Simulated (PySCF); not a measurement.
Gas-phase reaction: 2 SH + C₂H₆ ⇌ 2 CH₃SH

Energies from PySCF, thermal terms from the rigid-rotor harmonic-oscillator model, ideal gas at 1 bar. † marks an energy on the PBE0/def2-TZVP geometry and frequencies. MP2 and CCSD(T) freeze the core. Open shells (unrestricted): SH (multiplicity 2, electronic degeneracy 4); the rest are closed-shell singlets. Spin-orbit splitting is ignored; it lowers the true energy and changes the entropy of SH. MP2 isn't extrapolated to the basis-set limit; its ΔH°(298 K) is -208.3 kJ in def2-SVP and -253.2 kJ in def2-TZVPP. CCSD(T) isn't extrapolated to the basis-set limit; its ΔH°(298 K) is -195.2 kJ in def2-SVP and -231.8 kJ in def2-TZVPP. The harmonic model lacks anharmonicity and excited electronic states, which grow with temperature; levels with a mode under 35 cm⁻¹ are left out. Internal rotation in C₂H₆, CH₃SH is treated as a harmonic vibration of one conformer, which makes the entropy rough.

ΔH° and ΔS° at 298 K: BLYP/def2-TZVP† -224 kJ, -117 J/K; CCSD(T)/def2-SVP† -195 kJ, -117 J/K; HF/def2-TZVP† -110 kJ, -117 J/K; M06-2X/def2-TZVP† -250 kJ, -117 J/K; MP2/def2-TZVPP† -253 kJ, -117 J/K.

Problem. With the heat capacities included, give log10 K (1 bar) at 500, 1000, 1400, 1600, 2000 K from BLYP/def2-TZVP†, CCSD(T)/def2-SVP†, HF/def2-TZVP†, M06-2X/def2-TZVP†, MP2/def2-TZVPP†.

Solution. 
| T (K) | BLYP/def2-TZVP† | CCSD(T)/def2-SVP† | HF/def2-TZVP† | M06-2X/def2-TZVP† | MP2/def2-TZVPP† |
|---|---|---|---|---|---|
| 500 | 17.3 | 14.2 | 5.3 | 20.0 | 20.3 |
| 1000 | 5.6 | 4.1 | -0.4 | 6.9 | 7.1 |
| 1400 | 2.3 | 1.2 | -2.0 | 3.3 | 3.4 |
| 1600 | 1.3 | 0.3 | -2.5 | 2.1 | 2.2 |
| 2000 | -0.1 | -0.9 | -3.1 | 0.5 | 0.6 |
